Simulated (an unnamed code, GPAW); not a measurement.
# 1T-PbSSe under 2H-CrSeTe, AC: simulated STM images, part 2 of 4

Aim: Tersoff-Hamann images of 1T-PbSSe under 2H-CrSeTe, AC at several biases.

GPAW 26.7.0 and the unnamed code; unnamed-code plane waves; layer without images along its normal, relaxation of atoms and in-plane cell, with D3(BJ) dispersion (the session's first sound run).

So far. Step 2 (Relaxation): The relaxation lowered the energy of the cell by 2.17 eV.

## (3) The slab's potential

With the geometry fixed, the planar mean of the potential gives the vacuum level on each side.

This step: GPAW, PAW setups; slab in vacuum (GPAW 26.7.0).

The cell differs from the one that the last finished run ended in (c 42.041 → 27.357 Å).

Contents of run.py:

```python
import json
import numpy as np
from ase import Atoms
from ase.dft.stm import STM
from gpaw import GPAW, PW

slab = Atoms(
    ['Se', 'Pb', 'S', 'Te', 'Cr', 'Se'],
    positions=[
        [1.79296, 1.03517, 9.00000],
        [0.00000, -0.00000, 10.87682],
        [0.00000, 2.07033, 12.55833],
        [0.00000, -0.00000, 15.25718],
        [1.79296, 1.03517, 16.95914],
        [0.00000, -0.00000, 18.35715]],
    cell=[[3.58592, -0.0, 0.0], [-1.79296, 3.1055, -0.0], [0.0, 0.0, 27.3572]],
    pbc=[True, True, False])

slab.calc = GPAW(mode=PW(400), xc='PBE', kpts={'size': (9, 9, 1), 'gamma': True},
                 occupations={'name': 'fermi-dirac', 'width': 0.05}, nbands='140%',
                 convergence={'density': 1e-05}, maxiter=200,
                 poissonsolver={'dipolelayer': 'xy'},
                 symmetry={'tolerance': 1e-3}, txt='slab.txt')
result = {}
energy = slab.get_potential_energy()
fermi = slab.calc.get_fermi_level()
v = slab.calc.get_electrostatic_potential().mean((0, 1)) - fermi
n = slab.calc.get_pseudo_density().mean((0, 1))
L = slab.cell[2, 2]
z = np.arange(len(v)) * L / len(v)
low, high = slab.positions[:, 2].min(), slab.positions[:, 2].max()
below, above = np.interp([low - 6.8, high + 6.8], z, v)
slopes = [np.interp(x, z, np.gradient(v, z)) for x in (low - 6.8, high + 6.8)]
eps = np.array([[slab.calc.get_eigenvalues(k, s) for k in range(len(slab.calc.get_ibz_k_points()))]
                for s in range(slab.calc.get_number_of_spins())]) - fermi
top, bottom = eps[eps < 0].max(), eps[eps > 0].min()
dipole = slab.get_dipole_moment()[2]
print(f'energy {energy:.4f} eV, Fermi level {fermi:.4f} eV, dipole {dipole:.5f} e A')
print(f'potential 6.8 A off the faces, from the Fermi level: lower {below:.4f} eV, upper {above:.4f} eV')
print(f'slope of the potential there: lower {slopes[0]:.5f}, upper {slopes[1]:.5f} eV/A')
print(f'nearest levels on the mesh: {top:.4f} and {bottom:.4f} eV')
print('magnetic moment', round(slab.get_magnetic_moment(), 3))
result.update(energy=energy, fermi=fermi, dipole=dipole, below=below, above=above, slopes=slopes, edges=[top, bottom],
              z=z.tolist(), v=v.tolist(), n=n.tolist(), positions=slab.positions.tolist(),
              forces=slab.get_forces(apply_constraint=False).tolist(), moments=slab.get_magnetic_moments().tolist())

# Images need the states of the whole zone, up to time reversal
slab.calc = slab.calc.fixed_density(symmetry={'point_group': False}, txt='states.txt',
                                    convergence={'bands': 'CBM+2.3'})
stm = STM(slab)
result['stm'] = []
for bias in [-1.5, 2.0]:
    height = high + 3.0
    current = stm.get_averaged_current(bias, height)
    x, y, h = stm.scan(bias, current)
    i, f = divmod(height / L * stm.ldos.shape[2], 1)
    I = abs((1 - f) * stm.ldos[:, :, int(i)] + f * stm.ldos[:, :, int(i) + 1])
    print(f'bias {bias} V: mean current at 3.0 A {current:.4e}, corrugation {np.ptp(h):.4f} A')
    result['stm'].append(dict(bias=bias, current=current, h=(h - high).tolist(), I=I.tolist()))
json.dump(result, open('result.json', 'w'))
```

Run with:

```
> OMP_NUM_THREADS=1 OPENBLAS_NUM_THREADS=1 python run.py
```

What it wrote:

```text
energy -27.3115 eV, Fermi level 0.1645 eV, dipole 0.00829 e A
potential 6.8 A off the faces, from the Fermi level: lower 5.3069 eV, upper 5.1715 eV
slope of the potential there: lower 0.00003, upper -0.00001 eV/A
nearest levels on the mesh: -0.0634 and 0.0152 eV
magnetic moment 0.0
bias -1.5 V: mean current at 3.0 A 7.8962e-05, corrugation 0.6485 A
bias 2.0 V: mean current at 3.0 A 2.3238e-04, corrugation 0.2506 A
```

Numbers from this step:

```yaml
dipole_along_the_normal: 0.008288 e·Å
levels_nearest_the_fermi_level_on_the_mesh: -0.06340, 0.01520 eV from the Fermi level
upper_work_function: 5.171 eV
lower_work_function: 5.307 eV
corrugation_minus_1p5: 0.6485 Å
corrugation_2: 0.2506 Å
```

The electrostatic potential energy of an electron (without an applied field's), less the Fermi level, planar mean oscillates, so the rows of the table below give means over windows of 1 Å about each position, cut where the curve ends. Its maxima inside the range that stand out by 2 % of the span (Å: eV): 9.8: -2.33, 11.9: -3.42, 13.7: 3.27, 16.2: -3.80, 17.6: -5.20. Its minima: 9.0: -16.3, 10.9: -20.8, 12.5: -13.6, 15.3: -20.2, 17.0: -11.0, 18.4: -16.8.

The electrostatic potential energy of an electron (without an applied field's), less the Fermi level, planar mean by z; means over each step:

| z (Å) | electrostatic potential energy of an electron (without an applied field's), less the Fermi level, planar mean (eV) |
| --- | --- |
| 0 | 5.28 |
| 1 | 5.31 |
| 2 | 5.31 |
| 3 | 5.31 |
| 4 | 5.31 |
| 5 | 5.31 |
| 6 | 5.30 |
| 7 | 5.14 |
| 8 | 2.09 |
| 9 | -11.4 |
| 10 | -5.35 |
| 11 | -16.1 |
| 12 | -6.62 |
| 13 | -4.81 |
| 14 | 1.77 |
| 15 | -13.9 |
| 16 | -7.41 |
| 17 | -8.72 |
| 18 | -10.7 |
| 19 | -3.06 |
| 20 | 4.67 |
| 21 | 5.14 |
| 22 | 5.17 |
| 23 | 5.17 |
| 24 | 5.17 |
| 25 | 5.17 |
| 26 | 5.17 |
| 27 | 5.18 |

The pseudo valence density, planar mean oscillates, so the rows of the table below give means over windows of 1 Å about each position, cut where the curve ends. Its maxima inside the range that stand out by 2 % of the span (Å: e/Å³): 8.5: 0.323, 9.4: 0.370, 10.9: 1.15, 12.2: 0.387, 12.8: 0.339, 14.7: 0.289, 15.8: 0.353, 16.9: 0.442, 18.0: 0.411, 18.8: 0.324. Its minima: 9.0: 0.179, 9.8: 0.305, 11.8: 0.359, 12.6: 0.313, 13.9: 0.0939, 15.2: 0.111, 16.2: 0.314, 17.5: 0.377, 18.4: 0.192.

The pseudo valence density, planar mean by z; means over each step:

z (Å), pseudo valence density, planar mean (e/Å³) and a bar:
```
        5       0.00 
        6       0.00 
        7       0.01 
        8       0.13 #####
        9       0.28 ##########
       10       0.39 ##############
       11       0.84 ##############################
       12       0.38 #############
       13       0.27 ##########
       14       0.13 #####
       15       0.21 #######
       16       0.32 ###########
       17       0.40 ##############
       18       0.34 ############
       19       0.22 ########
       20       0.03 #
       21       0.00 
       22       0.00
```

Tip height over the top atom over a1 and a2. Sample bias -1.5 V, constant current at the mean current 3.0 Å over the top atom.

Values in Å, 12 rows by 16 columns, each cell a mean:
```
3.23 3.21 3.18 3.12 3.05 2.97 2.89 2.84 2.85 2.91 2.99 3.07 3.14 3.19 3.22 3.23
3.19 3.17 3.12 3.06 2.98 2.91 2.85 2.83 2.87 2.95 3.02 3.09 3.15 3.18 3.20 3.20
3.11 3.07 3.02 2.95 2.89 2.83 2.80 2.82 2.89 2.95 3.01 3.07 3.11 3.14 3.15 3.14
3.01 2.97 2.93 2.87 2.82 2.79 2.79 2.82 2.88 2.94 2.98 3.02 3.04 3.06 3.06 3.04
2.89 2.87 2.84 2.82 2.80 2.80 2.81 2.82 2.85 2.88 2.91 2.92 2.94 2.94 2.93 2.92
2.83 2.84 2.85 2.86 2.86 2.86 2.85 2.84 2.82 2.81 2.81 2.81 2.81 2.81 2.81 2.82
2.88 2.92 2.95 2.96 2.96 2.94 2.91 2.86 2.79 2.74 2.69 2.67 2.68 2.71 2.76 2.81
2.97 3.01 3.04 3.04 3.02 2.99 2.95 2.87 2.77 2.69 2.63 2.61 2.66 2.74 2.82 2.91
3.10 3.13 3.14 3.13 3.10 3.04 2.97 2.89 2.77 2.68 2.64 2.68 2.77 2.88 2.97 3.03
3.17 3.19 3.19 3.17 3.13 3.06 2.98 2.89 2.77 2.71 2.72 2.79 2.90 2.99 3.07 3.13
3.22 3.22 3.21 3.18 3.13 3.05 2.97 2.88 2.79 2.78 2.84 2.93 3.02 3.10 3.16 3.20
3.24 3.23 3.21 3.17 3.11 3.02 2.94 2.86 2.81 2.85 2.92 3.01 3.09 3.16 3.20 3.23
```
Columns: a1 from 0 to 0.944; rows upwards: a2 from 0 to 0.944.

Local density of states summed over the bias window over a1 and a2. Sample bias -1.5 V, constant height 3.0 Å over the top atom.

Values in units of 1e-4 arbitrary, 12 rows by 16 columns, each cell a mean:
```
1.6 1.5 1.3 1.1 0.9 0.7 0.6 0.5 0.6 0.6 0.8 0.9 1.1 1.3 1.5 1.6
1.4 1.2 1.1 0.9 0.8 0.6 0.6 0.5 0.6 0.7 0.8 1.0 1.2 1.3 1.4 1.4
1.1 0.9 0.8 0.7 0.6 0.5 0.5 0.5 0.6 0.7 0.8 0.9 1.0 1.1 1.2 1.1
0.8 0.7 0.7 0.6 0.5 0.5 0.5 0.5 0.6 0.7 0.7 0.8 0.9 0.9 0.9 0.9
0.6 0.6 0.5 0.5 0.5 0.5 0.5 0.5 0.6 0.6 0.6 0.6 0.7 0.7 0.7 0.6
0.5 0.5 0.6 0.6 0.6 0.6 0.6 0.5 0.5 0.5 0.5 0.5 0.5 0.5 0.5 0.5
0.6 0.6 0.7 0.7 0.7 0.7 0.6 0.6 0.5 0.4 0.4 0.4 0.4 0.4 0.5 0.5
0.7 0.8 0.9 0.9 0.8 0.8 0.7 0.6 0.5 0.4 0.4 0.4 0.4 0.4 0.5 0.6
1.0 1.1 1.1 1.1 1.0 0.9 0.7 0.6 0.5 0.4 0.4 0.4 0.5 0.6 0.7 0.9
1.3 1.3 1.3 1.2 1.1 0.9 0.7 0.6 0.5 0.4 0.4 0.5 0.6 0.8 0.9 1.1
1.5 1.6 1.5 1.3 1.1 0.9 0.7 0.6 0.5 0.5 0.5 0.7 0.8 1.0 1.2 1.4
1.6 1.6 1.5 1.3 1.0 0.8 0.7 0.6 0.5 0.5 0.7 0.8 1.0 1.2 1.4 1.6
```
Columns: a1 from 0 to 0.944; rows upwards: a2 from 0 to 0.944.

Tip height over the top atom over a1 and a2. Sample bias 2 V, constant current at the mean current 3.0 Å over the top atom.

Ten even steps from '0' (2.87 Å) to '9' (3.12 Å):
```
998865433334568899
988765433345678899
887654433445678888
766544333445667777
655443333445566666
444433333444455555
433333333334444444
333333333333333333
333444433322222222
334444433221101122
445555443210000123
456665443210001234
667766543200002345
788876543210123456
888876543211234567
999876543222345678
999876543223456789
999876443334467899
```
Columns: a1 from 0 to 0.944; rows upwards: a2 from 0 to 0.944.

Local density of states summed over the bias window over a1 and a2. Sample bias 2 V, constant height 3.0 Å over the top atom.

Values in units of 1e-4 arbitrary, 12 rows by 16 columns, each cell a mean:
```
3.0 2.9 2.8 2.6 2.5 2.3 2.2 2.1 2.2 2.2 2.3 2.5 2.7 2.8 2.9 3.0
2.8 2.7 2.6 2.5 2.3 2.2 2.2 2.2 2.2 2.3 2.4 2.6 2.7 2.8 2.8 2.9
2.6 2.5 2.4 2.3 2.2 2.2 2.2 2.2 2.2 2.3 2.4 2.5 2.6 2.6 2.6 2.6
2.4 2.3 2.2 2.2 2.2 2.1 2.1 2.2 2.2 2.2 2.3 2.4 2.4 2.4 2.4 2.4
2.2 2.2 2.2 2.2 2.2 2.2 2.2 2.2 2.2 2.2 2.2 2.2 2.2 2.2 2.2 2.2
2.1 2.1 2.2 2.2 2.2 2.2 2.2 2.1 2.1 2.1 2.0 2.0 2.0 2.0 2.0 2.1
2.1 2.2 2.3 2.3 2.3 2.3 2.2 2.1 2.0 2.0 1.9 1.9 1.9 1.9 2.0 2.1
2.3 2.4 2.4 2.5 2.4 2.3 2.2 2.1 2.0 1.9 1.9 1.8 1.9 2.0 2.1 2.2
2.5 2.6 2.7 2.6 2.5 2.4 2.3 2.1 2.0 1.9 1.9 1.9 2.0 2.1 2.2 2.4
2.7 2.8 2.8 2.7 2.6 2.4 2.3 2.1 2.0 1.9 1.9 2.0 2.1 2.3 2.5 2.6
2.9 2.9 2.9 2.8 2.6 2.4 2.3 2.1 2.0 2.0 2.1 2.2 2.4 2.5 2.7 2.8
3.0 3.0 2.9 2.7 2.6 2.4 2.2 2.1 2.1 2.1 2.2 2.3 2.5 2.7 2.8 3.0
```
Columns: a1 from 0 to 0.944; rows upwards: a2 from 0 to 0.944.

Force by atom:

```csv
atom,x (eV/Å),y (eV/Å),z (eV/Å),size
Se1,0.000,0.000,-0.045,0.045
Pb2,0.000,0.000,-0.099,0.099
S3,0.000,0.000,-0.068,0.068
Te4,0.000,0.000,0.065,0.065
Cr5,0.000,0.000,0.026,0.026
Se6,0.000,0.000,0.121,0.121
```

The potential is flat to 3.2e-5 eV/Å where it is read, so the vacuum is wide enough. The geometry is the other program's minimum (found with a dispersion term); here the largest force on a free atom is 0.12 eV/Å.

(Part 2 of 4 ends here.)

[Logs are printed without paths, hosts, clocks, repeated set-up lines and the standing remarks that a program may print on its own settings, such as how far it seeks lower states.]

[Hosts, paths, dates, database ids (printed as entryN), source tags and the programs' standing remarks are cut or masked in the printed files.]
